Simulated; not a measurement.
C4H14AlN, charge -1, doublet, at the geometry of the source list (a state made from the parent by changing its charge; the spin is typed, not shown lowest) (a gas-phase anion, which may not be bound at this level); BLYP/STO-3G.

The input:
Input for the program:
```yaml
crystal:
  periodic: [false, false, false]
  atoms:
    - {symbol: Al, position_ang: [1.57850000, -0.20280000, 1.16740000]}
    - {symbol: H, position_ang: [1.39640000, -1.76200000, 1.32480000]}
    - {symbol: H, position_ang: [2.86620000, 0.32180000, 0.42530000]}
    - {symbol: H, position_ang: [1.03260000, 0.74770000, 2.29540000]}
    - {symbol: C, position_ang: [-1.73070000, -0.32700000, 1.15260000]}
    - {symbol: C, position_ang: [-1.06070000, -0.66070000, -0.17030000]}
    - {symbol: N, position_ang: [0.20480000, 0.04960000, -0.36000000]}
    - {symbol: C, position_ang: [0.86280000, -0.46590000, -1.55240000]}
    - {symbol: C, position_ang: [0.01500000, 1.48460000, -0.48350000]}
    - {symbol: H, position_ang: [-0.98470000, -0.36950000, 1.94500000]}
    - {symbol: H, position_ang: [-2.18480000, 0.65990000, 1.14230000]}
    - {symbol: H, position_ang: [-2.50850000, -1.05580000, 1.36190000]}
    - {symbol: H, position_ang: [-0.82350000, -1.72740000, -0.17610000]}
    - {symbol: H, position_ang: [-1.73820000, -0.45080000, -1.01180000]}
    - {symbol: H, position_ang: [1.09890000, -1.51950000, -1.39950000]}
    - {symbol: H, position_ang: [1.79860000, 0.06960000, -1.70690000]}
    - {symbol: H, position_ang: [0.23070000, -0.35880000, -2.44120000]}
    - {symbol: H, position_ang: [-0.61670000, 1.74010000, -1.34250000]}
    - {symbol: H, position_ang: [-0.43060000, 1.87400000, 0.42950000]}
    - {symbol: H, position_ang: [0.99400000, 1.95290000, -0.59990000]}
basis:
  gaussian:
    orbitals: STO-3G
hamiltonian:
  xc: blyp
total_charge: -1
magnetization: {spin_polarized: true, initial_magnetization: 1}
accuracy: high
```

Problem. Predict the main parts of the log of this run.

Solution. 
```
Functional definition: BLYP
1155 factors; integrals over basis functions are off by at most 5.0e-9 eV
mean field evaluation 1: about -12289.3171 eV, gradient 2.7e1 eV
mean field evaluation 2: about -12256.5272 eV, gradient 6.6e1 eV
mean field evaluation 4: about -12296.8360 eV, gradient 1.1e1 eV
mean field evaluation 8: about -12297.8903 eV, gradient 2.0e-1 eV
mean field evaluation 16: about -12297.7209 eV, gradient 1.8e-3 eV
mean field evaluation 32: about -12296.3499 eV, gradient 4.1e0 eV
mean field -12297.72088142 eV, -451.9329066978 hartree, gradient 7.1e-8 eV, S^2 0.750992; 3 other end points of the search recorded, 0 dependent functions left out
reference -12297.72093727 eV, -451.9329087502 hartree; 30, 29 occupied and 18, 19 virtual orbitals, 1155 factors
Total energy: -12297.72093727 eV, -451.9329087502 hartree
```
